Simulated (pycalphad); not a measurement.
# Effect of Ti content in Al-Ti

Source of the numbers: pycalphad with the COST 507 light-alloy database (1999); pressure 1 atm. The data set is of 1999 and partly superseded. Amounts are mole fractions of atoms.

Q: One of these alloys has its liquidus at 1373 °C, its solidus at 1371 °C, and holds AL3M_D022 0.77, AL2TI 0.23 at 677 °C. Which?
A) Al-13.48Ti (at.%)
B) Al-26.95Ti (at.%)
C) Al-53.9Ti (at.%)

A: B, Al-26.95Ti (at.%). The others: Al-13.48Ti (at.%), liquidus 1304, solidus 665; Al-53.9Ti (at.%), liquidus 1572, solidus 1501

Database names, with the compositions (at.%) that they take in these runs: AL3M_D022: Al 73-75 Ti 25-27; AL2TI: Al 67 Ti 33.
